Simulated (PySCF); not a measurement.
Gas-phase reaction: 5 AlH(CH3)2 = 5 AlH3 + 2 C3H7 (n-propyl) + C4H6 (butadiene)

Energies from PySCF, thermal terms from the rigid-rotor harmonic-oscillator model, ideal gas at 1 bar. † marks an energy on the PBE0/def2-TZVP geometry and frequencies; other levels use their own. MP2 freezes the core. 6-31G* has spherical d functions here. Open shells (unrestricted): C3H7 (n-propyl) (multiplicity 2); the rest are closed-shell singlets. No R ln 2 is added for the mirror-image form of C3H7 (n-propyl). Methyl groups turn as free rotors in AlH(CH3)2. AlH(CH3)2, AlH3: computed as isolated molecules; such fragments, hydroxides, amides, oligomers or adducts are transient or little studied in the gas. MP2 isn't extrapolated to the basis-set limit; its ΔH°(298 K) is 890.3 kJ in def2-SVP and 981.5 kJ in def2-TZVPP. The harmonic model lacks anharmonicity and excited electronic states, which grow with temperature; levels with a mode under 35 cm⁻¹ are left out. Internal rotation in C3H7 (n-propyl), C4H6 (butadiene) is treated as a harmonic vibration of one conformer, which makes the entropy rough.

ΔH° and ΔS° at 298 K: HF/6-31G* 667 kJ, 334 J/K; MP2/def2-SVP† 890 kJ, 335 J/K; PBE0/def2-SVP† 926 kJ, 335 J/K; PBE0/def2-TZVP 947 kJ, 335 J/K.

Task: With the heat capacities included, give log10 K (1 bar) at 800, 1400, 1600, 1800, 2000 K from HF/6-31G*, MP2/def2-SVP†, PBE0/def2-SVP†, PBE0/def2-TZVP.

Result: 
```tsv
T (K)	HF/6-31G*	MP2/def2-SVP†	PBE0/def2-SVP†	PBE0/def2-TZVP
800	-26.0	-40.6	-43.0	-44.3
1400	-7.1	-15.5	-16.8	-17.6
1600	-3.9	-11.3	-12.5	-13.2
1800	-1.4	-8.0	-9.1	-9.7
2000	0.6	-5.4	-6.3	-6.9
```
